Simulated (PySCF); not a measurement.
SMILES [CH3][Ge][CH3] at its CAM-B3LYP/def2-SVP optimised geometry (Å):

```
9

Ge    -0.6015    -0.7530     0.0000
C      1.3927    -0.7530     0.0000
H      1.7100    -0.4939     1.0276
H      1.8180     0.0153    -0.6659
H      1.8241    -1.7336    -0.2456
C     -0.8056     1.2307     0.0000
H     -0.5858     1.5717    -1.0292
H     -0.0819     1.7336     0.6617
H     -1.8241     1.5595     0.2500
```

Method: PySCF 2.14.0 with CAM-B3LYP/def2-TZVP. Cells within 0.4 Å of a nucleus heavier than hydrogen are left out (blank, or x).

Map of the electron localisation function on the plane z = 0.0 Å:

```
|000000000000000000000000000|
|000000000000000000000000000|
|000000000000000000000000000|
|000000110000010000000000000|
|000014542111222100000000000|
|000268885323455310000000000|
|000599998645676520000000000|
|001799999756777520000000000|
|0017999997xx776410000000000|
|0005899994xx464100001000000|
|0001478875xx652000133210000|
|000001346789851002466420000|
|000000024788742124677531000|
|000000124411123556787531000|
|000002354136415873476421000|
|0001367742xxx2496xx35421000|
|0003689852xxx2496xx45421000|
|000489998235315875798631000|
|000489999732234568999962000|
|000389999987642248999984100|
|000169999999741038999984000|
|000038999999730016999983000|
|000004799998510003799841000|
|000000357875200000355300000|
|000000012321000000000000000|
|000000000000000000000000000|
|000000000000000000000000000|
```
Scale: ten equal steps from 0.000 (start of '0') to 0.998 (end of '9'), in the order '0123456789'; x runs from -4.00 to 4.00, y from -4.00 (bottom) to 4.00 (top).
